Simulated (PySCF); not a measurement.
Gas-phase reaction: (CH₃)₂Si → SiH₂ + 2 CH₂

Energies from PySCF, thermal terms from the rigid-rotor harmonic-oscillator model, ideal gas at 1 bar. † marks an energy on the PBE0/def2-TZVP geometry and frequencies; other levels use their own. MP2 and CCSD(T) freeze the core. Open shells (unrestricted): CH₂ (multiplicity 3); the rest are closed-shell singlets. No R ln 2 is added for the mirror-image form of (CH₃)₂Si. (CH₃)₂Si: computed as isolated molecules; such fragments, hydroxides, amides, oligomers or adducts are transient or little studied in the gas. MP2 isn't extrapolated to the basis-set limit; its ΔH°(298 K) is 871.8 kJ in def2-SVP and 911.9 kJ in def2-TZVPP. CCSD(T) isn't extrapolated to the basis-set limit; its ΔH°(298 K) is 845.8 kJ in def2-SVP and 879.4 kJ in def2-TZVPP. The harmonic model lacks anharmonicity and excited electronic states, which grow with temperature; levels with a mode under 35 cm⁻¹ are left out. Internal rotation in (CH₃)₂Si is treated as a harmonic vibration of one conformer, which makes the entropy rough.

| level | ΔE electronic, kJ | ΔH°(298 K), kJ | ΔS°(298 K), J/K | ΔG°(2000 K), kJ |
|---|---|---|---|---|
| CCSD(T)/def2-SVP† | 898 | 846 | 301 | 248 |
| CCSD(T)/def2-TZVPP† | 931 | 879 | 301 | 282 |
| HF/def2-TZVP† | 649 | 597 | 301 | -1 |
| MP2/def2-TZVPP† | 964 | 912 | 301 | 314 |
| PBE0/def2-QZVP† | 948 | 896 | 301 | 299 |
| PBE0/def2-SVP† | 950 | 898 | 301 | 301 |
| PBE0/def2-TZVP | 946 | 895 | 301 | 297 |
| r2SCAN/def2-TZVP† | 918 | 867 | 301 | 269 |
| LDA/def2-TZVP† | 1108 | 1056 | 301 | 459 |
| ωB97M-V/def2-TZVP† | 964 | 912 | 301 | 314 |
| ωB97X-V/def2-TZVP† | 975 | 923 | 301 | 326 |
ΔH° is lowest at HF/def2-TZVP† and highest at LDA/def2-TZVP†. No reference value is set beside these.
